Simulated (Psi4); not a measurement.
CH₅NSe (SMILES C[Se]N), singlet, at a GFN2-xTB geometry, atoms displaced at random by about 0.03 Å a coordinate; HF/STO-3G, gradient (Psi4 1.11).

The Psi4 input:
```
memory 2 GB

molecule {
0 1
  Se    0.18450440   -0.06226417    0.40476569
  C     0.10022057    1.57556622   -0.65494008
  H    -0.92329953    1.86310945   -0.82206338
  H     0.60133779    1.38884144   -1.65098364
  H     0.68672270    2.34695763   -0.11449987
  N    -0.75470403   -1.37231232   -0.69949531
  H    -0.33143776   -1.39761214   -1.52505497
  H    -1.70307085   -0.96557202   -0.84608186
symmetry c1
no_reorient
no_com
}

set basis sto-3g

gradient('scf')
print_variables()
```

Problem. Predict the main parts of the log of this Psi4 run.

Solution. 
```
gradient() will perform analytic gradient computation.

   => Loading Basis Set <=

    Name: STO-3G
    Role: ORBITAL
    Keyword: BASIS

         ---------------------------------------------------------
                                   SCF
               by Justin Turney, Rob Parrish, Andy Simmonett
                          and Daniel G. A. Smith
                              RHF Reference
         ---------------------------------------------------------

  ==> Geometry <==

    Molecular point group: c1
    Full point group: C1

    Geometry (in Angstrom), charge = 0, multiplicity = 1:

       Center              X                  Y                   Z               Mass
    ------------   -----------------  -----------------  -----------------  -----------------
         SE           0.184504400000    -0.062264170000     0.404765690000    79.916521800000
         C            0.100220570000     1.575566220000    -0.654940080000    12.000000000000
         H           -0.923299530000     1.863109450000    -0.822063380000     1.007825032230
         H            0.601337790000     1.388841440000    -1.650983640000     1.007825032230
         H            0.686722700000     2.346957630000    -0.114499870000     1.007825032230
         N           -0.754704030000    -1.372312320000    -0.699495310000    14.003074004430
         H           -0.331437760000    -1.397612140000    -1.525054970000     1.007825032230
         H           -1.703070850000    -0.965572020000    -0.846081860000     1.007825032230

  Running in c1 symmetry.

  Rotational constants: A =      0.40647  B =      0.21348  C =      0.14710 [cm^-1]
  Rotational constants: A =  12185.67192  B =   6400.04544  C =   4409.84471 [MHz]
  Nuclear repulsion =  186.697153573090219

  Charge       = 0
  Multiplicity = 1
  Electrons    = 52
  Nalpha       = 26
  Nbeta        = 26

  ==> Algorithm <==

  SCF Algorithm Type is DF.
  DIIS enabled.
  MOM disabled.
  Fractional occupation disabled.
  Guess Type is SAD.
  Energy threshold   = 1.00e-08
  Density threshold  = 1.00e-08
  Integral threshold = 1.00e-12

  ==> Primary Basis <==

  Basis Set: STO-3G
    Blend: STO-3G
    Number of shells: 19
    Number of basis functions: 33
    Number of Cartesian functions: 34
    Spherical Harmonics?: true
    Max angular momentum: 2

   => Loading Basis Set <=

    Name: (STO-3G AUX)
    Role: JKFIT
    Keyword: DF_BASIS_SCF

  ==> Integral Setup <==

[...]
  @DF-RHF Final Energy: -2467.56322394517747
    Total Energy =                      -2467.5632239451770147
[...]
         SE           0.184504400000    -0.062264170000     0.404765690000    79.916521800000
         C            0.100220570000     1.575566220000    -0.654940080000    12.000000000000
         H           -0.923299530000     1.863109450000    -0.822063380000     1.007825032230
         H            0.601337790000     1.388841440000    -1.650983640000     1.007825032230
         H            0.686722700000     2.346957630000    -0.114499870000     1.007825032230
         N           -0.754704030000    -1.372312320000    -0.699495310000    14.003074004430
         H           -0.331437760000    -1.397612140000    -1.525054970000     1.007825032230
         H           -1.703070850000    -0.965572020000    -0.846081860000     1.007825032230

  Nuclear repulsion =  186.697153573090219

  ==> Basis Set <==

  Basis Set: STO-3G
    Blend: STO-3G
    Number of shells: 19
    Number of basis functions: 33
    Number of Cartesian functions: 34
    Spherical Harmonics?: true
    Max angular momentum: 2

  ==> DFJKGrad: Density-Fitted SCF Gradients <==

    Gradient:                    1
    J tasked:                  Yes
    K tasked:                  Yes
    wK tasked:                  No
    Integrals threads:           1
    Schwarz Cutoff:          1E-12
    Fitting Condition:       1E-10

   => Auxiliary Basis Set <=

  Basis Set: (STO-3G AUX)
    Blend: DEF2-UNIVERSAL-JKFIT
    Number of shells: 140
    Number of basis functions: 508
    Number of Cartesian functions: 653
    Spherical Harmonics?: true
    Max angular momentum: 5

  -Total Gradient:
     Atom            X                  Y                   Z
    ------   -----------------  -----------------  -----------------
       1        0.014373744820     0.027286622444     0.016077928627
       2       -0.036224406675     0.021691442000     0.024628790381
       3        0.005825457413    -0.010661939525     0.000028392200
       4        0.017463181960    -0.011165745785    -0.029895799624
       5        0.017385853840     0.012556784278     0.009984674784
       6        0.058229097564    -0.051416691505    -0.164526015889
       7       -0.068227633169     0.002979844612     0.139248001619
       8       -0.008825295729     0.008729683484     0.004454027907

  Variable Map:
  ----------------------------------------------------------------------------
[...]
  Array Variable Map:
  ----------------------------------------------------------------------------
[...]
[...]
```
